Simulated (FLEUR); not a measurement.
# Co2Pd: parallel and opposed starts, part 2 of 2

Aim: find out whether Co2Pd carries moments, and which collinear order costs least.

FLEUR MaX-R8.1; Wu-Cohen GGA; all-electron FLAPW, Dirac cores, scalar-relativistic bands.

So far. Step 6 (Run 5 (no spin polarisation)): It lies 334 meV a seeded atom over the first start. Step 7 (Another try): The limit on cycles came before convergence; raising itmax mends this.

## Step 8: The states side by side (continued)

Orders:

```tsv
start	final state	typed order kept	energy over the lowest (meV a seeded atom)	largest sphere moment (μB)	net moment (μB a primitive cell)	mesh matched	CPU time (s)
ferro ++	ferromagnetic	yes	0	1.834	3.767	yes	132.6
antiferro +-	antiferromagnetic	yes	246.5	1.476	0	yes	239.8
no spin polarisation	non-magnetic	-	334.3	0	0	yes	76.6
```

## Step 9: Spin–orbit coupling, moments along [001]

Spin–orbit coupling ties the spins to the lattice and lets orbital moments form.

A new self-consistent run of the start ferro ++, with the moments along z.

The input, inp.xml:

```
<?xml version="1.0" encoding="UTF-8" standalone="no"?>
<fleurInput fleurInputVersion="0.39">
   <comment>
      Co2Pd
   </comment>
   <calculationSetup>
      <cutoffs Kmax="3.66" Gmax="11.0" GmaxXC="11.0" numbands="110"/>
      <scfLoop itmax="90" minDistance="0.00002" maxIterBroyd="15" imix="Anderson" alpha="0.05" precondParam="0.0" spinf="2.0" sdNocoIR="T"/>
      <coreElectrons ctail="T" frcor="F" kcrel="0" coretail_lmax="0"/>
      <xcFunctional name="wc" relativisticCorrections="F"/>
      <magnetism jspins="2"/>
      <soc l_soc="T" theta="0.0" phi="0.0" spav="F"/>
      <expertModes spex="0" secvar="F"/>
      <geometryOptimization l_f="F" forcealpha="1.0" forcemix="BFGS" epsdisp="0.00001" epsforce="0.00001"/>
      <ldaU l_linMix="F" mixParam="0.05" spinf="1.0"/>
   </calculationSetup>
   <cell>
      <bzIntegration valenceElectrons="50.0" mode="hist" fermiSmearingEnergy="0.00183747">
         <kPointListSelection listName="default-1"/>
         <xi:include xmlns:xi="http://www.w3.org/2001/XInclude" href="kpts.xml"> </xi:include>
      </bzIntegration>
      <xi:include xmlns:xi="http://www.w3.org/2001/XInclude" href="sym.xml"> </xi:include>
      <bulkLattice scale="1.0">
         <bravaisMatrix>
            <row-1>    4.9849662286148000     0.0000000000377945     0.0000000000000000</row-1>
            <row-2>   -2.4924831143262973     4.3171073909824997     0.0000000000000000</row-2>
            <row-3>    0.0000000000000000     0.0000000000000000    11.9418294471342623</row-3>
         </bravaisMatrix>
      </bulkLattice>
   </cell>
   <atomSpecies>
      <species name="Cobalt (Co2.000" element="Co" atomicNumber="27">
         <mtSphere radius="2.24" gridPoints="741" logIncrement="0.016"/>
         <atomicCutoffs lmax="8" lnonsphr="6"/>
         <electronConfig flipSpins="F">
            <coreConfig>(1s1/2) (2s1/2) (2p1/2) (2p3/2)</coreConfig>
            <valenceConfig>(3s1/2) (3p1/2) (3p3/2) (4s1/2) (3d3/2) (3d5/2)</valenceConfig>
            <stateOccupation state="(3d3/2)" spinUp="1.5" spinDown="1.3"/>
            <stateOccupation state="(3d5/2)" spinUp="3.0" spinDown="1.2"/>
         </electronConfig>
         <energyParameters s="4" p="4" d="3" f="4"/>
         <lo type="SCLO" l="0" n="3" eDeriv="0"/>
         <lo type="SCLO" l="1" n="3" eDeriv="0"/>
      </species>
      <species name="Palladium (Pd)" element="Pd" atomicNumber="46">
         <mtSphere radius="2.43" gridPoints="803" logIncrement="0.016"/>
         <atomicCutoffs lmax="10" lnonsphr="8"/>
         <electronConfig flipSpins="F">
            <coreConfig>(1s1/2) (2s1/2) (2p1/2) (2p3/2) (3s1/2) (3p1/2) (3p3/2) (4s1/2) (3d3/2) (3d5/2)</coreConfig>
            <valenceConfig>(4p1/2) (4p3/2) (5s1/2) (4d3/2) (4d5/2)</valenceConfig>
            <stateOccupation state="(5s1/2)" spinUp="0.500000" spinDown="0.500000"/>
            <stateOccupation state="(4d3/2)" spinUp="1.800000" spinDown="1.800000"/>
            <stateOccupation state="(4d5/2)" spinUp="2.700000" spinDown="2.700000"/>
         </electronConfig>
         <energyParameters s="5" p="5" d="4" f="4"/>
         <lo type="SCLO" l="1" n="4" eDeriv="0"/>
      </species>
   </atomSpecies>
   <atomGroups>
      <atomGroup species="Cobalt (Co2.000">
         <relPos label="                   1">1.000/3.000 -1.000/3.000 -.3497780000</relPos>
         <relPos label="                   2">-1.000/3.000 1.000/3.000 .3497780000</relPos>
         <force calculate="T" relaxXYZ="TTT"/>
      </atomGroup>
      <atomGroup species="Palladium (Pd)">
         <relPos label="                   3">.0000000000 .0000000000 .0000000000</relPos>
         <force calculate="T" relaxXYZ="TTT"/>
      </atomGroup>
   </atomGroups>
   <output dos="F" band="F" slice="F">
      <bandDOS minEnergy="-.5*Htr" maxEnergy="0.5*Htr" sigma="0.015" storeEVData="T"/>
      <plotting iplot="0" polar="F">
         <plot TwoD="T" vec1="  1.0  0.0  0.0" vec2="  0.0  1.0  0.0" vec3="  0.0  0.0  1.0" zero="  0.0  0.0  0.0" file="plot"/>
      </plotting>
      <moessbauerParams electricFieldGradient="F" isomerShift="F" coreHyperfine="F" valenceHyperfine="F"/>
   </output>
</fleurInput>
```

The input, crystal.txt:

```
Co2Pd
&input film=F cartesian=F /
2.63793052534  0.00000000002  0.00000000000
-1.31896526268  2.28451484836  0.00000000000
0.00000000000  0.00000000000  6.31934400000
1.8897261246
1.0 1.0 1.0

3
27 0.33333333333  0.66666666667  0.65022200000 : 2.000
27 0.66666666667  0.33333333333  0.34977800000 : 2.000
46 0.00000000000  0.00000000000  0.00000000000

&soc 0.0000000 0.0000000 /
&kpt div1=12 div2=12 div3=4 gamma=T /
```

Launch:

```console
$ OMP_NUM_THREADS=1 inpgen -f crystal.txt > inpgen.log  # inp.xml is then edited as shown
$ OMP_NUM_THREADS=1 mpirun -n 4 fleur_MPI > fleur.log
```

It took 2.6 min on 4 MPI ranks of Arm Neoverse V2, shared host; peak memory 0.44 GiB.

Spin moment in the muffin-tin sphere by atom:

```tsv
atom	spin moment in the muffin-tin sphere (μB)
Co1	1.83
Co2	1.83
Pd3	0.23
```

This step gave:

| Item | Value |
| --- | --- |
| free energy | -213134.1301 eV |
| program's band gap on this mesh (in a metal only a level spacing) | 0.001282 eV |
| magnetization | 3.757 μB |
| final state | ferromagnetic |
| orbital moment along the spin | 0.09768 μB |

Orbital moment in the sphere, along the spin axis by atom:

```tsv
atom	orbital moment in the sphere, along the spin axis (μB)
Co1	0.0977
Co2	0.0977
Pd3	0.0147
```

## Step 10: Summary of results

```yaml
lowest_state_found: ferromagnetic (typed ferro ++)
largest_site_spin_moment: 1.83 μB
next_finished_state: antiferromagnetic, 246 meV a seeded atom higher
energy_gained_by_spin_polarisation: 334 meV a seeded atom
orbital_moment_on_the_atom_of_largest_spin_along_its_spin_spin_orbit_run: 0.0977 μB
```

**Reading.** The lowest state found is ferromagnetic, reached from the start ferro ++, with moments up to 1.83 μB. The next finished state costs 246 meV a seeded atom. 2 starts gave no converged result and are missing from the ranking; where cut off, the energy had nearly settled 269 meV a seeded atom or more over the lowest. The orbital moment is parallel to the spin, as Hund's third rule has it for a shell over half filled. Only 5 starts were tried; other patterns of signs, canted and longer-period orders were not.

[Logs and program files are shortened in this print: banners, set-up blocks, solver, clock and traceback lines can be left out without a mark of their own.]

[Logs are printed without paths, hosts, clocks, repeated set-up lines and the standing remarks that a program may print on its own settings, such as how far it seeks lower states.]

[Hosts, paths, dates, database ids (printed as entryN), source tags and the programs' standing remarks are cut or masked in the printed files.]

[Where a cell is said to come from a database of computed structures, the database is the Materials Project.]
